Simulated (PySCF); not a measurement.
Gas-phase reaction: 2 SnF3 + 2 ClF = 2 SnF4 + Cl2

Energies from PySCF, thermal terms from the rigid-rotor harmonic-oscillator model, ideal gas at 1 bar. † marks an energy on the PBE0/def2-TZVP geometry and frequencies. MP2 and CCSD(T) freeze the core. Open shells (unrestricted): SnF3 (multiplicity 2); the rest are closed-shell singlets. Sn: scalar-relativistic def2 core potential, no spin-orbit coupling. SnF3: computed as isolated molecules; such fragments, hydroxides, amides, oligomers or adducts are transient or little studied in the gas. MP2 isn't extrapolated to the basis-set limit; its ΔH°(298 K) is -660.8 kJ in def2-SVP and -666.6 kJ in def2-TZVPP. CCSD(T) isn't extrapolated to the basis-set limit; its ΔH°(298 K) is -627.8 kJ in def2-SVP and -639.9 kJ in def2-TZVPP. The harmonic model lacks anharmonicity and excited electronic states, which grow with temperature; levels with a mode under 35 cm⁻¹ are left out.

```json
[
 {"level": "BLYP/def2-TZVP†", "ΔE electronic, kJ": "-533", "ΔH°(298 K), kJ": "-527", "ΔS°(298 K), J/K": "-195", "ΔG°(800 K), kJ": "-374"},
 {"level": "CCSD(T)/def2-TZVPP†", "ΔE electronic, kJ": "-646", "ΔH°(298 K), kJ": "-640", "ΔS°(298 K), J/K": "-195", "ΔG°(800 K), kJ": "-486"},
 {"level": "HF/def2-TZVP†", "ΔE electronic, kJ": "-613", "ΔH°(298 K), kJ": "-607", "ΔS°(298 K), J/K": "-195", "ΔG°(800 K), kJ": "-453"},
 {"level": "M06-2X/def2-TZVP†", "ΔE electronic, kJ": "-630", "ΔH°(298 K), kJ": "-624", "ΔS°(298 K), J/K": "-195", "ΔG°(800 K), kJ": "-470"},
 {"level": "MP2/def2-TZVPP†", "ΔE electronic, kJ": "-673", "ΔH°(298 K), kJ": "-667", "ΔS°(298 K), J/K": "-195", "ΔG°(800 K), kJ": "-513"},
 {"level": "PBE0/def2-QZVP†", "ΔE electronic, kJ": "-605", "ΔH°(298 K), kJ": "-600", "ΔS°(298 K), J/K": "-195", "ΔG°(800 K), kJ": "-446"},
 {"level": "LDA/def2-TZVP†", "ΔE electronic, kJ": "-595", "ΔH°(298 K), kJ": "-589", "ΔS°(298 K), J/K": "-195", "ΔG°(800 K), kJ": "-435"},
 {"level": "ωB97M-V/def2-TZVP†", "ΔE electronic, kJ": "-616", "ΔH°(298 K), kJ": "-610", "ΔS°(298 K), J/K": "-195", "ΔG°(800 K), kJ": "-456"},
 {"level": "ωB97X-V/def2-TZVP†", "ΔE electronic, kJ": "-632", "ΔH°(298 K), kJ": "-626", "ΔS°(298 K), J/K": "-195", "ΔG°(800 K), kJ": "-472"}
]
```
ΔH° is lowest at MP2/def2-TZVPP† and highest at BLYP/def2-TZVP†. No reference value is set beside these.
